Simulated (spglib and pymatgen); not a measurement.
Simulated powder pattern, Cu Kα, λ = 1.54184 Å (kinematic, ideal powder, no thermal factors, no anomalous dispersion; the 14 strongest lines at most, above 1 %, up to 2θ = 90°):

```csv
2θ (°),I/Imax (%)
18.03,46
23.63,21
26.00,100
28.56,31
29.17,17
34.81,15
35.72,33
36.52,34
37.68,32
41.28,35
42.07,28
49.82,26
50.35,15
52.89,22
```

### Question
Which structure gives this pattern?
A) Dy6Al2SiS14, P3 (No. 143), a = b = 9.6863 Å, c = 5.9492 Å, α = β = 90.00°, γ = 120.00°
B) Dy3MnAlS7, P6₃ (No. 173), a = b = 9.5493 Å, c = 6.1231 Å, α = β = 90.00°, γ = 120.00°
C) Y3MnAlS7, P6₃ (No. 173), a = b = 9.7054 Å, c = 6.1300 Å, α = β = 90.00°, γ = 120.00°
D) Dy6Mn(SiS7)2, P3 (No. 143), a = b = 9.9225 Å, c = 5.6152 Å, α = β = 90.00°, γ = 120.00°

### Answer
B, Dy3MnAlS7, P6₃ (No. 173), a = b = 9.5493 Å, c = 6.1231 Å, α = β = 90.00°, γ = 120.00°

Other candidates: Dy6Mn(SiS7)2, DFT-relaxed, Materials Project mp-1225409; Dy6Al2SiS14, DFT-relaxed, Materials Project mp-1225400; Y3MnAlS7, DFT-relaxed, Materials Project mp-1190648.

Coordinates from mp-1191235 of the Materials Project (computed, not measured). (spglib and pymatgen; tolerance 0.01 Å.)
